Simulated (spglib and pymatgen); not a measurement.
Space group Fm-3m (No. 225); a = b = c = 5.0963 Å, α = β = γ = 90.00°

| atom | site | symmetry | x | y | z |
|---|---|---|---|---|---|
| Er | 4a | m-3m | 0.0000 | 0.0000 | 0.0000 |
| H | 8c | -43m | 0.2500 | 0.2500 | 0.2500 |

Q: Describe the stacking of atomic layers parallel to (211) and the surface mesh of an ideal cut.

A: Surface mesh 3.604 Å × 8.827 Å, angle 90.0°, area 31.81 Å². The stacking repeats (up to a lateral shift) every 1.040 Å. Layers (atoms within 0.1 Å grouped), per mesh:

| layer | height (Å) | atoms | gap to next (Å) |
|---|---|---|---|
| 1 | 0.00 | H2 Er | 1.04 |

The structure is the DFT-relaxed one (GGA, GGA+U or r2SCAN) of Materials Project entry mp-24192. Analysis: spglib and pymatgen, 0.01 Å.
